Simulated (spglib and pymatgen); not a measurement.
Simulated powder pattern, Fe Kα, λ = 1.93735 Å (kinematic, ideal powder, no thermal factors, no anomalous dispersion; the 14 strongest lines at most, above 1 %, up to 2θ = 90°):

```tsv
2θ (°)	I/Imax (%)
11.58	45
23.28	11
35.24	10
42.27	41
43.55	15
45.63	15
47.60	28
48.42	100
51.84	44
70.56	20
76.34	8.5
76.39	31
87.01	5.9
89.30	15
```

### Question
To which candidate does the pattern belong?
A. Nb3AlC2, P6₃/mmc (No. 194), a = b = 3.1333 Å, c = 19.2016 Å, α = β = 90.00°, γ = 120.00°
B. Nb2GaC, P6₃/mmc (No. 194), a = b = 3.1498 Å, c = 13.5970 Å, α = β = 90.00°, γ = 120.00°
C. Nb2SnC, P6₃/mmc (No. 194), a = b = 3.2832 Å, c = 13.7686 Å, α = β = 90.00°, γ = 120.00°
D. Ti3NbAl2, P-3m1 (No. 164), a = b = 4.5845 Å, c = 5.4676 Å, α = β = 90.00°, γ = 120.00°

### Answer
A, Nb3AlC2, P6₃/mmc (No. 194), a = b = 3.1333 Å, c = 19.2016 Å, α = β = 90.00°, γ = 120.00°

Other candidates: Nb2GaC, DFT-relaxed, Materials Project mp-1079546; Ti3NbAl2, DFT-relaxed, Materials Project mp-1208228; Nb2SnC, DFT-relaxed, Materials Project mp-5443.

The structure is the DFT-relaxed one (GGA, GGA+U or r2SCAN) of Materials Project entry mp-996161. Analysis: spglib and pymatgen, 0.01 Å.
